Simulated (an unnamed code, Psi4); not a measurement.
Here is a job for Psi4.
```
memory 2 GB

molecule {
0 1
  Na   -0.00000000   -0.00000000   -0.13034799
  H     0.00000000    0.00000000    1.43382793
}

set basis cc-pvdz
set scf_type pk
set puream true
set d_convergence 1e-8
set dft_radial_points 99
set dft_spherical_points 590

energy('b3lyp')
print_variables()
```

**Question.** Write the same job for the unnamed code.

**Answer.** One answer among several that fit: 
Input for the unnamed code:
```yaml
crystal:
  periodic: [false, false, false]
  atoms:
    - {symbol: Na, position_ang: [-0.00000000, -0.00000000, -0.13034799]}
    - {symbol: H, position_ang: [0.00000000, 0.00000000, 1.43382793]}
basis:
  gaussian:
    orbitals: cc-pVDZ
hamiltonian:
  xc: b3lyp
accuracy: high
```

Both were run: Psi4 gave -162.849946 Eh and the unnamed code -162.849946 Eh, 0.000 mEh apart.
